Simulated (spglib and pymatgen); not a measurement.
CuH₄(OF)₂ structure problem

The cell below is in an arbitrary setting: basis, origin, orientation and order of atoms are not standard.

```cif
data_H4CuF2O2
_chemical_formula_sum 'Cu1 F2 H4 O2'
_space_group_name_H-M_alt 'P 1'
_space_group_IT_number 1
_cell_length_a 5.00770
_cell_length_b 5.00770
_cell_length_c 3.37747
_cell_angle_alpha 104.027
_cell_angle_beta 104.027
_cell_angle_gamma 94.216
loop_
_space_group_symop_operation_xyz
  'x, y, z'
loop_
_atom_site_label
_atom_site_type_symbol
_atom_site_fract_x
_atom_site_fract_y
_atom_site_fract_z
_atom_site_occupancy
Cu1 Cu 0.61909 0.15016 0.74111 1
F1 F 0.85239 0.38346 0.28597 1
F2 F 0.38579 0.91686 0.19625 1
H1 H 0.84802 0.70157 0.53836 1
H2 H 0.17050 0.37909 0.53836 1
H3 H 0.39016 0.59875 0.94386 1
H4 H 0.06768 0.92123 0.94386 1
O1 O 0.87952 0.88973 0.74111 1
O2 O 0.35866 0.41059 0.74111 1
```

### Question
Find the space group, the conventional cell and the occupied Wyckoff positions.

### Answer
Monoclinic, point group 2/m, Pearson symbol mS18; the primitive cell holds 9 atoms. Sites, in one of the equivalent choices of origin:

Space group C2/m (No. 12); a = 6.8166 Å, b = 7.3377 Å, c = 3.3775 Å, α = γ = 90.00°, β = 110.86°

```csv
atom,site,symmetry,x,y,z
Cu,2a,2/m,0.0000,0.0000,0.0000
H,8j,1,0.1098,0.3388,0.2027
O,4g,2,0.0000,0.2604,0.0000
F,4i,m,0.2333,0.0000,0.5449
```

Structure: Materials Project mp-632759, relaxed with DFT. Worked out with spglib and pymatgen to 0.01 Å.
